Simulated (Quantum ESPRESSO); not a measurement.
Quick settings and what they miss: ZnNi (P1, 2 atoms in the cell)

Self-consistent single point.

```
CELL_PARAMETERS angstrom
      2.69658     0.00000     0.00000
      0.00000     2.69658     0.00000
      0.00000     0.00000     3.18195
ATOMIC_POSITIONS crystal
  Zn 0.51029 0.48697 0.50742
  Ni 0.98971 0.01303 0.99258
```

Method of the run: LDA (PZ), PSlibrary PAW (LDA) pseudopotentials (plane waves; Quantum ESPRESSO).

Base settings: ecutwfc = 50 Ry; ecutrho = 300 Ry; occupations = smearing; smearing = marzari-vanderbilt; degauss = 0.0147 Ry; potentials = {Zn: Zn.pz-dn-kjpaw_psl.1.0.0.UPF, Ni: Ni.pz-n-kjpaw_psl.1.0.0.UPF}; K_POINTS = automatic 10 10 8 0 0 0; conv_thr = 1e-11 Ry; mixing_beta = 0.4.

Tight run (finer mesh or higher cutoff; not a proven limit): ecutwfc: 50 Ry → 70 Ry; ecutrho: 300 Ry → 420 Ry; conv_thr: 1e-11 Ry → 7.3e-11 Ry; K_POINTS: automatic 10 10 8 0 0 0 → automatic 14 14 11 0 0 0. It gave Fermi level (on the code's own zero) 13.34 eV; pressure -6.99 GPa; largest force (vector length) 0.604 eV/Å.

Quick runs, as changes from the base:
- A: the base itself
- B: ecutwfc: 50 Ry → 40 Ry; ecutrho: 300 Ry → 240 Ry; degauss: 0.0147 Ry → 0.019992 Ry; conv_thr: 1e-11 Ry → 7.3e-05 Ry; K_POINTS: automatic 10 10 8 0 0 0 → automatic 2 2 2 0 0 0
- C: ecutwfc: 50 Ry → 30 Ry; ecutrho: 300 Ry → 180 Ry; K_POINTS: automatic 10 10 8 0 0 0 → automatic 3 3 3 0 0 0
- D: ecutwfc: 50 Ry → 25 Ry; ecutrho: 300 Ry → 150 Ry; smearing: marzari-vanderbilt → gaussian; degauss: 0.0147 Ry → 0.019992 Ry; K_POINTS: automatic 10 10 8 0 0 0 → automatic 8 8 8 0 0 0
- E: conv_thr: 1e-11 Ry → 7.3e-05 Ry; K_POINTS: automatic 10 10 8 0 0 0 → automatic 4 4 4 0 0 0
- F: ecutwfc: 50 Ry → 40 Ry; ecutrho: 300 Ry → 240 Ry; K_POINTS: automatic 10 10 8 0 0 0 → automatic 6 6 6 0 0 0

Energies are extrapolated to zero smearing width, which holds to low order in the width alone (under cold and Methfessel-Paxton smearing the free energy itself is taken).

Dashes: pressure of B, E, not trusted under this conv_thr with d or f elements.

The count of work is k-points × plane waves × bands × iterations; it is no time. 

The starting cell comes from a database of computed structures (which also holds hypothetical and non-ambient phases and stackings), without a prior relaxation at this level. Its atoms were displaced at random from the sites of space group no. 123. Spin polarisation is off. In the base run, with a pressure of about -9 GPa the cell is away from its equilibrium volume at this level.

```csv
run,energy less tight (meV/atom),pressure less tight (GPa),largest miss in a force vector (eV/Å),count of work / tight
A,28.6,-1.84,0.003,0.23
B,553.7,–,0.136,0.0019
C,627.6,-61.73,0.046,0.0039
D,3601.8,-276.19,0.098,0.056
E,42.2,–,0.014,0.010
F,76.0,-0.68,0.008,0.049
```

Among the runs at the tight run's level, the energy misses run from 28.6 to 3601.8 meV/atom.
